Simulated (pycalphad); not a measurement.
All values are pycalphad results on the COST 507 light-alloy database (1999) (1 atm), not direct measurements. These are 1990s assessments: newer ones move some temperatures and phases. Phase fractions are per mole of atoms. Kinetics are ignored, which matters at the lower temperatures.

### Question
Give the equilibrium state of Ti-29.07Ta (wt.%) at 327 °C.

### Answer
```
T = 600.00 K, P = 101325 Pa, N = 1 mol of atoms
G = -22278 J/mol, H = 8583 J/mol, S = 51.44 J/(mol K)  (SER reference)
chemical potentials (J/mol): Ti -21614, Ta -28408
phase             fraction      x(Ti)      x(Ta)
HCP_A3              0.9022     0.9884     0.0116
BCC_A2              0.0978     0.1071     0.8929
```

BCC_A2 is bcc; HCP_A3 is hcp.
